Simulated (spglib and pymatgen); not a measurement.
```cif
data_Cl2In2K12Te8
_chemical_formula_sum 'K12 In2 Te8 Cl2'
_space_group_name_H-M_alt 'P63mc'
_space_group_IT_number 186
_space_group_name_Hall 'P 6c -2c'
_cell_length_a 11.49038
_cell_length_b 11.49038
_cell_length_c 8.14190
_cell_angle_alpha 90.000
_cell_angle_beta 90.000
_cell_angle_gamma 120.000
loop_
_atom_site_label
_atom_site_type_symbol
_atom_site_symmetry_multiplicity
_atom_site_Wyckoff_symbol
_atom_site_fract_x
_atom_site_fract_y
_atom_site_fract_z
_atom_site_occupancy
K1 K 6 c 0.24871 0.12436 0.01807 1
K2 K 6 c 0.52112 0.04224 0.31908 1
In1 In 2 b 0.33333 0.66667 0.20532 1
Te1 Te 6 c 0.19854 0.39708 0.09793 1
Te2 Te 2 b 0.66667 0.33333 0.05323 1
Cl1 Cl 2 a 0.00000 0.00000 0.27682 1
```

Task: List the strongest reflections for Ag Kα radiation (λ = 0.560885 Å).

Result: Simulated powder pattern, Ag Kα, λ = 0.560885 Å (kinematic, ideal powder, no thermal factors, no anomalous dispersion; the 30 strongest lines at most, above 1 %, up to 2θ = 30°):

```tsv
2θ (°)	I/Imax (%)	hkl
3.23	28	(1 0 -1 0)
5.10	63	(1 0 -1 1)
5.60	28	(1 1 -2 0)
6.46	26	(2 0 -2 0)
7.57	66	(2 0 -2 1)
7.90	36	(0002)
9.42	48	(2 1 -3 1)
10.21	98	(2 0 -2 2)
10.48	76	(3 0 -3 1)
11.21	100	(2 2 -4 0)
11.65	14	(2 1 -3 2)
11.66	14	(3 1 -4 0)
12.30	18	(1 0 -1 3)
13.52	47	(2 0 -2 3)
13.54	15	(4 0 -4 1)
13.72	21	(2 2 -4 2)
14.64	28	(2 1 -3 3)
14.66	25	(3 2 -5 1)
15.35	16	(3 0 -3 3)
15.36	19	(4 1 -5 1)
16.84	27	(3 3 -6 0)
17.59	17	(4 0 -4 3)
18.47	23	(3 2 -5 3)
18.63	14	(3 3 -6 2)
20.66	22	(5 2 -7 1)
20.88	18	(2 0 -2 5)
21.66	14	(5 1 -6 3)
24.12	13	(5 3 -8 2)+(7 0 -7 2)
24.57	17	(7 1 -8 0)
25.74	18	(5 3 -8 3)+(7 0 -7 3)
```

Coordinates from mp-568916 of the Materials Project (computed, not measured). Analysis: spglib and pymatgen, 0.01 Å.
